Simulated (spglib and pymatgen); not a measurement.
Space group I4/mmm (No. 139); a = b = 3.972 Å, c = 10.900 Å, α = β = γ = 90.00°

```tsv
atom	site	symmetry	x	y	z
Yb	2a	4/mmm	0.0000	0.0000	0.0000
Mn	4d	-4m2	0.0000	0.5000	0.2500
Ge	4e	4mm	0.0000	0.0000	0.3783
```

Q: What layers does a cut along (101) meet, and what is the surface unit cell?

A: Surface mesh 3.972 Å × 6.131 Å, angle 108.9°, area 23.04 Å². The stacking repeats (up to a lateral shift) every 3.732 Å. Layers (atoms within 0.1 Å grouped), per mesh:

```tsv
layer	height (Å)	atoms	gap to next (Å)
1	0.00	Mn	0.48
2	0.48	Ge	0.91
3	1.39	Ge	0.48
4	1.87	Mn	0.93
5	2.80	Yb	0.93
```

Structure: Materials Project mp-20670, relaxed with DFT. (spglib and pymatgen; tolerance 0.01 Å.)
